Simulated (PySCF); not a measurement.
Gas-phase reaction: 2 SbF₃ + 6 Cl = 2 SbCl₃ + 3 F₂

Computed with PySCF and rigid-rotor harmonic-oscillator thermochemistry at 1 bar. † marks an energy on the PBE0/def2-TZVP geometry and frequencies. MP2 freezes the core. Open shells (unrestricted): Cl (multiplicity 2, electronic degeneracy 6); the rest are closed-shell singlets. Spin-orbit splitting is ignored; it lowers the true energy and changes the entropy of Cl. B3LYP is the form with VWN-RPA correlation. Sb: scalar-relativistic def2 core potential, no spin-orbit coupling. MP2 isn't extrapolated to the basis-set limit; its ΔH°(298 K) is 396.3 kJ in def2-SVP and 318.0 kJ in def2-TZVPP. The harmonic model lacks anharmonicity and excited electronic states, which grow with temperature; levels with a mode under 35 cm⁻¹ are left out. Soft modes under 120 cm⁻¹ make the harmonic entropy rough for SbCl₃.

ΔH° and ΔS° at 298 K: B3LYP/def2-TZVP† 331 kJ, -331 J/K; HF/def2-TZVP† 870 kJ, -331 J/K; M06-2X/def2-TZVP† 335 kJ, -331 J/K; MP2/def2-SVP† 396 kJ, -331 J/K; MP2/def2-TZVPP† 318 kJ, -331 J/K; PBE/def2-TZVP† 142 kJ, -331 J/K.

### Question
With the heat capacities included, give log10 K (1 bar) at 600, 800, 1400, 2000, 2500 K from B3LYP/def2-TZVP†, HF/def2-TZVP†, M06-2X/def2-TZVP†, MP2/def2-SVP†, MP2/def2-TZVPP†, PBE/def2-TZVP†.

### Answer
```json
[
 {"T (K)": "600", "B3LYP/def2-TZVP†": "-46.2", "HF/def2-TZVP†": "-93.1", "M06-2X/def2-TZVP†": "-46.6", "MP2/def2-SVP†": "-51.9", "MP2/def2-TZVPP†": "-45.1", "PBE/def2-TZVP†": "-29.8"},
 {"T (K)": "800", "B3LYP/def2-TZVP†": "-39.2", "HF/def2-TZVP†": "-74.4", "M06-2X/def2-TZVP†": "-39.5", "MP2/def2-SVP†": "-43.5", "MP2/def2-TZVPP†": "-38.3", "PBE/def2-TZVP†": "-26.9"},
 {"T (K)": "1400", "B3LYP/def2-TZVP†": "-30.3", "HF/def2-TZVP†": "-50.4", "M06-2X/def2-TZVP†": "-30.4", "MP2/def2-SVP†": "-32.7", "MP2/def2-TZVPP†": "-29.8", "PBE/def2-TZVP†": "-23.2"},
 {"T (K)": "2000", "B3LYP/def2-TZVP†": "-26.8", "HF/def2-TZVP†": "-40.9", "M06-2X/def2-TZVP†": "-26.9", "MP2/def2-SVP†": "-28.5", "MP2/def2-TZVPP†": "-26.5", "PBE/def2-TZVP†": "-21.9"},
 {"T (K)": "2500", "B3LYP/def2-TZVP†": "-25.2", "HF/def2-TZVP†": "-36.5", "M06-2X/def2-TZVP†": "-25.3", "MP2/def2-SVP†": "-26.6", "MP2/def2-TZVPP†": "-24.9", "PBE/def2-TZVP†": "-21.3"}
]
```
